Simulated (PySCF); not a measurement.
Gas-phase reaction: 4 B + NH3 + 3 HF → BF3.NH3 + 3 BH

Method: PySCF energies plus ideal-gas RRHO corrections (1 bar). † marks an energy on the PBE0/def2-TZVP geometry and frequencies; other levels use their own. CCSD(T) freezes the core. 6-31G* has spherical d functions here. Open shells (unrestricted): B (multiplicity 2); the rest are closed-shell singlets. Spin-orbit splitting is ignored; it lowers the true energy and changes the entropy of B. B3LYP is the form with VWN-RPA correlation. Adducts (BF3.NH3) have no counterpoise correction, and HF, PBE, BLYP, B3LYP and PBE0 lack dispersion. BF3.NH3: computed as isolated molecules; such fragments, hydroxides, amides, oligomers or adducts are transient or little studied in the gas. CCSD(T) isn't extrapolated to the basis-set limit.

B3LYP/6-31G* gives ΔH°(298 K) = -1514 kJ.

Question: What do CCSD(T)/def2-SVP†, ωB97M-V/def2-TZVP†, PBE/def2-SVP give?

Answer: CCSD(T)/def2-SVP†: -1406 kJ; ωB97M-V/def2-TZVP†: -1411 kJ; PBE/def2-SVP: -1499 kJ. For scale, ΔH°(298 K) is -1514 kJ at this level, -1411 kJ at ωB97M-V/def2-TZVP†, and runs from -2167 to -1164 kJ over the 20 levels computed († marks an energy on the PBE0/def2-TZVP geometry).
